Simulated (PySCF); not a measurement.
Gas-phase reaction: Al2O2 + 4 FO + 2 H = 2 AlF2OH + 2 O2

Computed with PySCF and rigid-rotor harmonic-oscillator thermochemistry at 1 bar. S°(298 K) at PBE0/def2-TZVP differs from the NASA 1993 table for Al2O2 (-11 J/mol/K); whether the harmonic model or the table's entry is off was not settled. † marks an energy on the PBE0/def2-TZVP geometry and frequencies; other levels use their own. MP2 and CCSD(T) freeze the core. Open shells (unrestricted): FO (multiplicity 2, electronic degeneracy 4), H (multiplicity 2), O2 (multiplicity 3); the rest are closed-shell singlets. Spin-orbit splitting is ignored; it lowers the true energy and changes the entropy of FO. AlF2OH: computed as isolated molecules; such fragments, hydroxides, amides, oligomers or adducts are transient or little studied in the gas. MP2 isn't extrapolated to the basis-set limit; its ΔH°(298 K) is -2867.0 kJ in def2-SVP and -2903.4 kJ in def2-TZVPP. CCSD(T) isn't extrapolated to the basis-set limit; its ΔH°(298 K) is -2699.8 kJ in def2-SVP and -2746.9 kJ in def2-TZVPP. The harmonic model lacks anharmonicity and excited electronic states, which grow with temperature; levels with a mode under 35 cm⁻¹ are left out. Strong static correlation: Al2O2. Warning, large T1 diagnostic: Al2O2 (CCSD(T)/def2-SVP†).

ΔH° and ΔS° at 298 K: CCSD(T)/def2-SVP† -2700 kJ, -359 J/K; M06-2X/def2-TZVP† -2817 kJ, -359 J/K; MP2/def2-TZVPP† -2903 kJ, -359 J/K; PBE0/def2-QZVP† -2729 kJ, -359 J/K; PBE0/def2-TZVP -2705 kJ, -359 J/K.

Task: With the heat capacities included, give log10 K (1 bar) at 600, 1000, 1600, 2000, 2500 K from CCSD(T)/def2-SVP†, M06-2X/def2-TZVP†, MP2/def2-TZVPP†, PBE0/def2-QZVP†, PBE0/def2-TZVP.

Result: 
| T (K) | CCSD(T)/def2-SVP† | M06-2X/def2-TZVP† | MP2/def2-TZVPP† | PBE0/def2-QZVP† | PBE0/def2-TZVP |
|---|---|---|---|---|---|
| 600 | 216.2 | 226.4 | 233.9 | 218.7 | 216.6 |
| 1000 | 122.0 | 128.1 | 132.6 | 123.5 | 122.2 |
| 1600 | 69.0 | 72.8 | 75.6 | 69.9 | 69.1 |
| 2000 | 51.3 | 54.4 | 56.7 | 52.1 | 51.5 |
| 2500 | 37.2 | 39.7 | 41.5 | 37.8 | 37.3 |
